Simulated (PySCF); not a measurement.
Gas-phase reaction: HNC + 4 H + H₂CSiH₂ = H₃SiN(CH₃)₂

Computed with PySCF and rigid-rotor harmonic-oscillator thermochemistry at 1 bar. † marks an energy on the PBE0/def2-TZVP geometry and frequencies. CCSD(T) freezes the core. Open shells (unrestricted): H (multiplicity 2); the rest are closed-shell singlets. H₂CSiH₂: computed as isolated molecules; such fragments, hydroxides, amides, oligomers or adducts are transient or little studied in the gas. CCSD(T) isn't extrapolated to the basis-set limit. The harmonic model lacks anharmonicity and excited electronic states, which grow with temperature; levels with a mode under 35 cm⁻¹ are left out. Internal rotation in H₃SiN(CH₃)₂ is treated as a harmonic vibration of one conformer, which makes the entropy rough.

| level | ΔE electronic, kJ | ΔH°(298 K), kJ | ΔS°(298 K), J/K | ΔG°(2500 K), kJ |
|---|---|---|---|---|
| CCSD(T)/def2-SVP† | -1336 | -1228 | -581 | 337 |
| M06-2X/def2-TZVP† | -1389 | -1281 | -581 | 284 |
| PBE0/def2-SVP† | -1398 | -1290 | -581 | 275 |
| r2SCAN/def2-TZVP† | -1389 | -1281 | -581 | 284 |
| LDA/def2-TZVP† | -1535 | -1427 | -581 | 138 |
ΔH° is lowest at LDA/def2-TZVP† and highest at CCSD(T)/def2-SVP†. No reference value is set beside these.
